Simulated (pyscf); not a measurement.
Thermochemistry of product channels of HC≡C–CH₃ (SMILES C#CC) + CH₂ (SMILES [CH2]) [singlet] on the singlet surface, in eV, from CCSD(T)/def2-TZVPP + ΔMP2(QZVPP) energies (ideal gas, 1 atm, RRHO with modes under 100 cm⁻¹ raised to 100, one conformer, R ln 2 for rigid chiral ones). Optimised with ωB97X-D3(BJ)/def2-SVP in PySCF. Correlated levels are frozen-core, on RHF or UHF. ΔMP2 is the change of the MP2 total energy from the triple- to the quadruple-zeta basis.

| products | ΔE | ΔH(298 K) | ΔG(600 K) | ΔG(900 K) |
|---|---|---|---|---|
| C₄H₆ (SMILES CC1=CC1) | -4.08 | -3.83 | -2.88 | -2.39 |
| H₂C=CH–CH=CH₂ (SMILES C=CC=C) | -5.43 | -5.17 | -4.17 | -3.66 |

These are energies of the channels, which say nothing of barriers. CH₂ [singlet] is an excited spin state, 0.39 eV over the triplet at ωB97X-D3(BJ). A restricted singlet here is unstable towards spin polarisation, as is usual where a triplet lies low; its energy is less safe. The CCSD(T) − MP2 part came from the unnamed code, without density fitting, on the same reference.
